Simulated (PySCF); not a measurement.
Gas-phase reaction: Si + C2H4 + (CH3)2SiH2 → 2 (CH3)2Si

Energies from PySCF, thermal terms from the rigid-rotor harmonic-oscillator model, ideal gas at 1 bar. † marks an energy on the PBE0/def2-TZVP geometry and frequencies; other levels use their own. MP2 freezes the core. Open shells (unrestricted): Si (multiplicity 3, electronic degeneracy 9); the rest are closed-shell singlets. Spin-orbit splitting is ignored; it lowers the true energy and changes the entropy of Si. No R ln 2 is added for the mirror-image form of (CH3)2Si. (CH3)2Si: computed as isolated molecules; such fragments, hydroxides, amides, oligomers or adducts are transient or little studied in the gas. MP2 isn't extrapolated to the basis-set limit; its ΔH°(298 K) is -86.4 kJ in def2-SVP and -113.7 kJ in def2-TZVPP. The harmonic model lacks anharmonicity and excited electronic states, which grow with temperature; levels with a mode under 35 cm⁻¹ are left out. Internal rotation in (CH3)2SiH2, (CH3)2Si is treated as a harmonic vibration of one conformer, which makes the entropy rough.

ΔH° and ΔS° at 298 K: HF/def2-TZVP† 1 kJ, -91 J/K; MP2/def2-SVP† -86 kJ, -91 J/K; PBE/def2-SVP -136 kJ, -90 J/K; PBE0/def2-QZVP† -130 kJ, -91 J/K; r2SCAN/def2-TZVP† -118 kJ, -91 J/K; ωB97X-V/def2-TZVP† -133 kJ, -91 J/K.

Question: With the heat capacities included, give log10 K (1 bar) at 800, 1200, 1600, 1800, 2000 K from HF/def2-TZVP†, MP2/def2-SVP†, PBE/def2-SVP, PBE0/def2-QZVP†, r2SCAN/def2-TZVP†, ωB97X-V/def2-TZVP†.

Answer: 
```csv
T (K),HF/def2-TZVP†,MP2/def2-SVP†,PBE/def2-SVP,PBE0/def2-QZVP†,r2SCAN/def2-TZVP†,ωB97X-V/def2-TZVP†
800,-4.6,1.1,4.3,3.9,3.2,4.1
1200,-4.5,-0.7,1.5,1.2,0.7,1.3
1600,-4.4,-1.6,0.1,-0.1,-0.5,0.0
1800,-4.4,-1.8,-0.4,-0.6,-0.9,-0.5
2000,-4.3,-2.1,-0.7,-0.9,-1.2,-0.8
```
